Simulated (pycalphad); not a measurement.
Effect of Zn content in Al-Sn-Zn

All values are pycalphad results on the COST 507 light-alloy database (1999) (1 atm), not direct measurements. The data set is of 1999 and partly superseded. Amounts are mole fractions of atoms.

```csv
alloy,liquidus (°C),first solid,solidus (°C),phases at 187 °C
Al-4.957Sn-7.79Zn (wt.%),640,fcc,207,"fcc 0.99, bct (Sn) 0.01"
Al-4.882Sn-10.23Zn (wt.%),635,fcc,201,"fcc 0.99, bct (Sn) 0.01"
Al-4.606Sn-19.3Zn (wt.%),619,fcc,197,"fcc 0.94, hcp (Zn) 0.05, bct (Sn) 0.01"
Al-4.358Sn-27.4Zn (wt.%),604,fcc,198,"fcc 0.89, hcp (Zn) 0.10, bct (Sn) 0.01"
Al-4.137Sn-34.67Zn (wt.%),[?],fcc,198,[?]
```

Question: Fill in the missing entries.

Answer: 
- Al-4.137Sn-34.67Zn (wt.%), liquidus (°C): 590
- Al-4.137Sn-34.67Zn (wt.%), phases at 187 °C: fcc 0.84, hcp (Zn) 0.14, bct (Sn) 0.01
